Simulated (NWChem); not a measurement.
```csv
,SMILES,formula,geometry optimised at
A,B(F)(S)S,BH2S2F,PBE0/def2-SVP
B,C[Se]C=C,C3H6Se,PBE0/def2-SVP
C,[SiH3]O[SiH2]C,CH8OSi2,PBE0/def2-SVP
D,CO/C(F)=C/F,C3H4F2O,PBE0/def2-SVP
```

Question: Rank by dipole moment, lowest first, as NWChem gives it at PBE0/6-311G**. Flexible species stand in one conformer each, which need not be the lowest.

Answer: C (0.52 D), B (1.42 D), A (2.37 D), D (2.64 D)
